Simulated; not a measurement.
A self-consistent single point of a (111) slab of CaF2 (cut from a parent of space group no. 225; 9 atoms in the cell) with the unnamed code.

Level of theory: PBE (plane waves, PAW; the unnamed code).

The change in words: vacuum of 4 angstrom (first run: 14 Å). Reference geometry:
```xyz
9
Lattice="3.8801 0.0000 0.0000 1.9401 3.3603 0.0000 0.0000 0.0000 21.9202" Properties=species:S:1:pos:R:3 pbc="T T T"
Ca     0.0000     0.0000     7.7920
Ca     1.9401     1.1201    10.9601
Ca     3.8801     2.2402    14.1282
F      3.8801     2.2402     7.0000
F      1.9401     1.1201     8.5840
F      0.0000     0.0000    10.1681
F      3.8801     2.2402    11.7521
F      1.9401     1.1201    13.3361
F      0.0000     0.0000    14.9202
```

Reference input (self-consistent single point, DFT, PBE, plane waves, default PAW files): basis.ecutwfc = 420 eV; kpoints.mp_grid.grid = 7 7 1; hamiltonian.xc = pbe; hamiltonian.pseudopotentials = {kind: paw} (the program's default PAW files); scf.occupations.method = fermi_dirac; scf.occupations.width = 0.02 eV. This run's input differs from it in these lines:

Input for the unnamed code:
```diff
@@ -4,13 +4,13 @@
     - [1.94005400, 3.36027100, 0.00000000]
-    - [0.00000000, 0.00000000, 21.92019200]
+    - [0.00000000, 0.00000000, 11.92020400]
   atoms:
-    - { symbol: Ca, position: [0.00000000, 0.00000000, 0.35547100] }
+    - { symbol: Ca, position: [0.00000000, 0.00000000, 0.23422400] }
     - { symbol: Ca, position: [0.33333300, 0.33333300, 0.50000000] }
-    - { symbol: Ca, position: [0.66666700, 0.66666700, 0.64452900] }
-    - { symbol: F, position: [0.66666700, 0.66666700, 0.31934000] }
-    - { symbol: F, position: [0.33333300, 0.33333300, 0.39160200] }
-    - { symbol: F, position: [0.00000000, 0.00000000, 0.46386900] }
-    - { symbol: F, position: [0.66666700, 0.66666700, 0.53613100] }
-    - { symbol: F, position: [0.33333300, 0.33333300, 0.60839300] }
-    - { symbol: F, position: [0.00000000, 0.00000000, 0.68066000] }
+    - { symbol: Ca, position: [0.66666700, 0.66666700, 0.76577600] }
+    - { symbol: F, position: [0.66666700, 0.66666700, 0.16778200] }
+    - { symbol: F, position: [0.33333300, 0.33333300, 0.30066600] }
+    - { symbol: F, position: [0.00000000, 0.00000000, 0.43355800] }
+    - { symbol: F, position: [0.66666700, 0.66666700, 0.56644200] }
+    - { symbol: F, position: [0.33333300, 0.33333300, 0.69932500] }
+    - { symbol: F, position: [0.00000000, 0.00000000, 0.83221800] }
 basis:
```

Log, with long lists cut:

```
SCF iter   1: F=—  HF=-10318.856511 eV  |F-HF|=—  |Δ(HF+E_count)|=         —  Δρ=9.18e-4  dr2=3.08e-3  ethr=1.77e-3  ⟨swp⟩=9.2  Hψ=1793  notcnv=0
all-band conjugate gradients solve this SCF's bands
preconditioner: auto → Resta (q_TF=auto, 2.400 Å⁻¹)
SCF iter   2: F=—  HF=-10318.857355 eV  |F-HF|=—  |Δ(HF+E_count)|=   8.44e-4  Δρ=6.13e-4  dr2=1.13e-3  ethr=4.28e-6  ⟨swp⟩=2.9  Hψ=751  notcnv=0  defer=27
   [... lines left out ...]
SCF iter   4: F=—  HF=-10318.857052 eV  |F-HF|=—  |Δ(HF+E_count)|=   1.45e-4  Δρ=1.26e-4  dr2=2.93e-5  ethr=5.42e-7  ⟨swp⟩=2.1  Hψ=507  notcnv=0  defer=27
SCF iter   5: F=—  HF=-10318.856594 eV  |F-HF|=—  |Δ(HF+E_count)|=   4.58e-4  Δρ=5.98e-5  dr2=4.55e-6  ethr=4.07e-8  ⟨swp⟩=2.0  Hψ=637  notcnv=0  defer=28
SCF iter   6: F=—  HF=-10318.856593 eV  |F-HF|=—  |Δ(HF+E_count)|=   4.17e-7  Δρ=3.91e-5  dr2=1.54e-6  ethr=6.32e-9  ⟨swp⟩=2.0  Hψ=595  notcnv=0  defer=28
SCF iter   7: F=-10318.856593 eV  HF=-10318.856593 eV  |F-HF|=2.66e-8  |Δ(HF+E_count)|=   4.29e-7  Δρ=7.35e-6  dr2=6.60e-8  ethr=1.39e-10  ⟨swp⟩=10.8  Hψ=2123  notcnv=0
SCF 1 converged in 7 iterations: F = -10318.856593 eV  dr2 = 6.60e-8
Free energy (F): -10318.856593 eV
Internal energy: -10318.856593 eV  (E = F + TS)
E sigma→0 (E₀):  -10318.856593 eV
Fermi energy:    4.125973 eV
--- Forces (eV/Å), atoms counted from 1 ---
  atom   1  Ca     0.00000000    -0.00000000     0.04643346
  atom   2  Ca     0.00000000    -0.00000000     0.00000000
  atom   3  Ca    -0.00000000     0.00000000    -0.04643346
  atom   4  F     -0.00000000     0.00000000    -0.12642946
  atom   5  F      0.00000000    -0.00000000     0.05282468
  atom   6  F     -0.00000000     0.00000000    -0.06822658
  atom   7  F     -0.00000000    -0.00000000     0.06822658
  atom   8  F      0.00000000     0.00000000    -0.05282468
  atom   9  F      0.00000000    -0.00000000     0.12642946
--- Stress (GPa, compression-positive) ---
       -1.980805       0.000000      -0.000000
        0.000000      -1.980805      -0.000000
       -0.000000      -0.000000       0.228664
  P = ⅓ Tr σ = -1.2443 GPa (-12.443 kbar)
  The stress holds the Pulay correction. Without it, at fixed plane waves, as pw.x and ABINIT print it: P = -1.7011 GPa
```

The run converged in 7 iterations. Against the reference run the free energy falls by 1.8 meV/atom, the largest force goes from 0.113 to 0.126 eV/Å and the gap on the mesh goes from 6.607 to 6.250 eV.

The starting cell has typed, rounded lattice constants, without a prior relaxation at this level. The slab is cut from that crystal, and its faces are unrelaxed. Its lattice was rescaled by up to half a per cent. Spin polarisation is off, though cut faces can carry moments; a gap of a slab can lie between surface states.
